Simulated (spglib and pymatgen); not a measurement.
Space group Pnma (No. 62); a = 6.231 Å, b = 3.683 Å, c = 7.133 Å, α = β = γ = 90.00°

```csv
atom,site,symmetry,x,y,z
Nb,4c,.m.,0.0243,0.2500,0.6821
Fe,4c,.m.,0.1410,0.2500,0.0603
Si,4c,.m.,0.2717,0.2500,0.3778
```

Task: List all atoms of the conventional cell.

Result: 12 atoms, in fractional coordinates:

```tsv
atom	x	y	z
Nb	0.0243	0.2500	0.6821
Nb	0.4757	0.7500	0.1821
Nb	0.5243	0.2500	0.8179
Nb	0.9757	0.7500	0.3179
Fe	0.1410	0.2500	0.0603
Fe	0.3590	0.7500	0.5603
Fe	0.6410	0.2500	0.4397
Fe	0.8590	0.7500	0.9397
Si	0.2283	0.7500	0.8778
Si	0.2717	0.2500	0.3778
Si	0.7283	0.7500	0.6222
Si	0.7717	0.2500	0.1222
```

Coordinates from mp-1209887 of the Materials Project (computed, not measured). By spglib and pymatgen, symprec 0.01 Å.
